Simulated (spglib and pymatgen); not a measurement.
Film: Er4Ni2C5, Pmm2 (No. 25), a = 3.5741 Å, b = 11.4584 Å, c = 3.6533 Å, α = β = γ = 90.00°.

Substrate: MgO, Fm-3m (No. 225), a = b = c = 4.1940 Å, α = β = γ = 90.00°; face (111).

Task: How well do low-index faces of Er4Ni2C5 match MgO (111)? Give a small common cell within about 3 % in length and 1 % in angle.

Result: One answer among several that fit: lattice matching after Zur and McGill, cells up to 250 Å², about 3 % in length and 1 % in angle, strain as put on the film; geometry alone, chemistry at the interface ignored.

| film face | film meshes | substrate meshes | area (Å²) | side 1 (Å) | side 2 (Å) | angle (°) | strain 1 (%) | strain 2 (%) |
|---|---|---|---|---|---|---|---|---|
| (100) | none | – | – | – | – | – | – | – |
| (010) | 12 | 21 | 159.9 | 10.69 | 15.41 | 76.1 | -0.3 | +2.4 |
| (001) | 6 | 32 | 243.7 | 13.59 | 18.04 | 83.8 | +0.6 | -1.5 |
| (110) | none | – | – | – | – | – | – | – |

MgO: The structure is the DFT-relaxed one (GGA, GGA+U or r2SCAN) of Materials Project entry mp-1265.

The structure is the DFT-relaxed one (GGA, GGA+U or r2SCAN) of Materials Project entry mp-1206215. Analysis: spglib and pymatgen, 0.01 Å.
